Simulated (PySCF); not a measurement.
**A small calculation by hand: refractive index and permittivity of the vapour**

hydroxy(silylmethyl)silane (CH₈OSi₂), SMILES [SiH3]C[SiH2]O.

Geometry: r2SCAN-D4/def2-SVP. Other conformers were not sampled.

ωB97X/def2-TZVP (PySCF) gives a mean static polarisability of 67.4 bohr³ and a dipole moment of 1.82 D. Take an ideal gas at 298.15 K and 1 bar, whether or not the substance is that volatile.

### Question
Work out n − 1 in the optical limit and the static ε − 1.

### Answer

Polarisability volume α' = 67.4 × 0.148185 = 9.99 Å³. Number density N = p/kT = 2.43e-5 Å⁻³.
Dilute limit of Lorentz–Lorenz: n − 1 = 2π N α' = 0.0015.
Orientation term of Debye: μ²/(3kT) = 8.098 Å³ × μ²(D²) = 26.82 Å³.
ε − 1 = 4π N (α' + μ²/3kT) = 0.011. Orientation of the dipole supplies 73 % of the static response; it can't follow optical fields. Vibrational polarisation and dispersion are left out.
